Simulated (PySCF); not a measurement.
Gas-phase reaction: ZnBr₂ + F₂ + 2 Cl → ZnF₂ + 2 BrCl

Method: PySCF energies plus ideal-gas RRHO corrections (1 bar). † marks an energy on the PBE0/def2-TZVP geometry and frequencies; other levels use their own. MP2 and CCSD(T) freeze the core. 6-31G* has spherical d functions here. Open shells (unrestricted): Cl (multiplicity 2, electronic degeneracy 6); the rest are closed-shell singlets. Spin-orbit splitting is ignored; it lowers the true energy and changes the entropy of Cl. Br, Zn: all electrons, no relativistic terms. MP2 isn't extrapolated to the basis-set limit; its ΔH°(298 K) is -431.4 kJ in def2-SVP and -539.1 kJ in def2-TZVPP. CCSD(T) isn't extrapolated to the basis-set limit; its ΔH°(298 K) is -409.6 kJ in def2-SVP and -498.2 kJ in def2-TZVPP. The harmonic model lacks anharmonicity and excited electronic states, which grow with temperature; levels with a mode under 35 cm⁻¹ are left out. Soft modes under 120 cm⁻¹ make the harmonic entropy rough for ZnBr₂.

```csv
level,"ΔE electronic, kJ","ΔH°(298 K), kJ","ΔS°(298 K), J/K","ΔG°(1600 K), kJ"
CCSD(T)/def2-TZVPP†,-498,-498,-106,-320
HF/6-31G*,-326,-326,-107,-146
M06-2X/def2-TZVP†,-523,-524,-106,-346
MP2/def2-SVP†,-431,-431,-106,-253
PBE/def2-TZVP†,-543,-543,-106,-365
PBE0/def2-SVP†,-461,-461,-106,-283
PBE0/def2-TZVP,-516,-516,-106,-338
LDA/def2-TZVP†,-622,-622,-106,-444
ωB97M-V/def2-TZVP†,-526,-526,-106,-348
ωB97X-V/def2-TZVP†,-518,-519,-106,-341
```
ΔH° is lowest at LDA/def2-TZVP† and highest at HF/6-31G*. No reference value is set beside these.
